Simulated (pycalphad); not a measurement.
Source of the numbers: pycalphad with the COST 507 light-alloy database (1999); pressure 1 atm. The data set is of 1999 and partly superseded. Phase fractions are per mole of atoms. Diffusion is slow at the low end, where real alloys seldom reach equilibrium.

Give the equilibrium state of Ta-59.1Ti (at.%) at 2375 K.

liquid, fraction 0.816, with 62.1 Ti at.%; bcc, fraction 0.184, with 46.0 Ti at.%.

Give the equilibrium state of Ta-59.1Ti (at.%) at 800 K.

bcc, fraction 0.581, with 31.6 Ti at.%; hcp, fraction 0.419, with 97.2 Ti at.%.
